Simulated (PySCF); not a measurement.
Gas-phase reaction: 2 F + C2H4 → 2 CH2F

Energies from PySCF, thermal terms from the rigid-rotor harmonic-oscillator model, ideal gas at 1 bar. † marks an energy on the PBE0/def2-TZVP geometry and frequencies; other levels use their own. 6-31G* has spherical d functions here. Open shells (unrestricted): F (multiplicity 2, electronic degeneracy 6), CH2F (multiplicity 2); the rest are closed-shell singlets. Spin-orbit splitting is ignored; it lowers the true energy and changes the entropy of F. CH2F: computed as isolated molecules; such fragments, hydroxides, amides, oligomers or adducts are transient or little studied in the gas. The harmonic model lacks anharmonicity and excited electronic states, which grow with temperature; levels with a mode under 35 cm⁻¹ are left out.

ΔH° and ΔS° at 298 K: BLYP/def2-TZVP† -312 kJ, -68 J/K; HF/6-31G* -117 kJ, -71 J/K; HF/def2-TZVP† -131 kJ, -68 J/K; PBE/def2-TZVP† -334 kJ, -68 J/K; PBE0/def2-TZVP -293 kJ, -68 J/K.

Question: With the heat capacities included, give log10 K (1 bar) at 800, 1000, 1600, 2000, 2500 K from BLYP/def2-TZVP†, HF/6-31G*, HF/def2-TZVP†, PBE/def2-TZVP†, PBE0/def2-TZVP.

Answer: 
| T (K) | BLYP/def2-TZVP† | HF/6-31G* | HF/def2-TZVP† | PBE/def2-TZVP† | PBE0/def2-TZVP |
|---|---|---|---|---|---|
| 800 | 16.8 | 3.8 | 4.9 | 18.2 | 15.5 |
| 1000 | 12.6 | 2.2 | 3.2 | 13.8 | 11.7 |
| 1600 | 6.4 | -0.2 | 0.5 | 7.1 | 5.8 |
| 2000 | 4.3 | -1.0 | -0.4 | 4.9 | 3.8 |
| 2500 | 2.6 | -1.7 | -1.1 | 3.1 | 2.3 |
